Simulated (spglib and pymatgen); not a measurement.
# DyCuSn: one structure

This cell was written in a non-standard basis with a shifted origin.

```yaml
crystal:
  lattice:
    - [4.51780, 0.00000, 0.00000]
    - [6.77670, -3.91253, 7.38094]
    - [0.00000, 0.00000, -7.38094]
  atoms:
    - { symbol: Cu, position: [0.87995, 0.19031, 0.00320] }
    - { symbol: Cu, position: [0.87995, 0.52364, 0.83653] }
    - { symbol: Dy, position: [0.87995, 0.85697, 0.91986] }
    - { symbol: Dy, position: [0.87995, 0.85697, 0.41986] }
    - { symbol: Sn, position: [0.87995, 0.19031, 0.50320] }
    - { symbol: Sn, position: [0.87995, 0.52364, 0.33653] }
```

### Question
What is the symmetry of this crystal? Give space group, standard cell and sites.

### Answer
Hexagonal, point group 6/mmm, Pearson symbol hP6; the primitive cell holds 6 atoms. Sites, in one of the equivalent choices of origin:

Space group P6₃/mmc (No. 194); a = b = 4.518 Å, c = 7.381 Å, α = β = 90.00°, γ = 120.00°

```csv
atom,site,symmetry,x,y,z
Dy,2a,-3m.,0.0000,0.0000,0.0000
Cu,2c,-6m2,0.3333,0.6667,0.2500
Sn,2d,-6m2,0.6667,0.3333,0.2500
```

Structure: Materials Project mp-1072824, relaxed with DFT. Worked out with spglib and pymatgen to 0.01 Å.
